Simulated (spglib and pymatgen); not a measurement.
```
CsTmO2
1.0
    3.47226     0.00000     0.00000
   -1.73613     3.00707     0.00000
    0.00000     0.00000    13.61188
Cs Tm O
2 2 4
Direct
  0.33333   0.66667   0.75000
  0.66667   0.33333   0.25000
  0.00000   0.00000   0.00000
  0.00000   0.00000   0.50000
  0.33333   0.66667   0.41913
  0.66667   0.33333   0.58087
  0.66667   0.33333   0.91913
  0.33333   0.66667   0.08087
```

### Question
Give the reciprocal lattice vectors (with 2π) and the volume of the Brillouin zone.

### Answer
rows in 1/Å:
```
1.8095  1.0447  0.0000
0.0000  2.0895  0.0000
0.0000  0.0000  0.4616
```

Zone volume 1.745 Å⁻³.

### Question
Reduce the Γ-centred 18×18×4 Monkhorst–Pack mesh by symmetry and time reversal: how many points are left?

### Answer
111 of 1296.

### Question
Which high-symmetry points and path would a band plot use?

### Answer
Several could match; the one computed here: the path of Hinuma et al. (seekpath, lattice type hP2): Γ–M, M–K, K–Γ, Γ–A, A–L, L–H, H–A, L–M, H–K.

```
point      k1      k2      k3
-----  ------  ------  ------
Γ      0.0000  0.0000  0.0000
M      0.5000  0.0000  0.0000
K      0.3333  0.3333  0.0000
A      0.0000  0.0000  0.5000
L      0.5000  0.0000  0.5000
H      0.3333  0.3333  0.5000
```

Coordinates from mp-753799 of the Materials Project (computed, not measured). By spglib and pymatgen, symprec 0.01 Å.
